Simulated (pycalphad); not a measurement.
All values are pycalphad results on the COST 507 light-alloy database (1999) (1 atm), not direct measurements. The database dates from 1999; later assessments differ in places, in temperatures and in the compounds included. Phase fractions are per mole of atoms.

Task: Give the equilibrium state of Al-12.75W (at.%) at 1250 K.

Result: 
```
T = 1250.00 K, P = 101325 Pa, N = 1 mol of atoms
G = -65997 J/mol, H = 24663 J/mol, S = 72.53 J/(mol K)  (SER reference)
chemical potentials (J/mol): Al -62059, W -92947
phase             fraction      x(Al)       x(W)
AL4W                0.6266     0.8000     0.2000
LIQUID              0.3734     0.9942     0.0058
```

Task: Give the equilibrium state of Al-12.75W (at.%) at 1025 K.

Result: AL5W, fraction 0.764, with 16.7 W at.%; liquid, fraction 0.236, with 0.06 W at.%.

Database names, with the compositions (at.%) that they take in these runs: AL4W: Al 80 W 20; AL5W: Al 83 W 17.
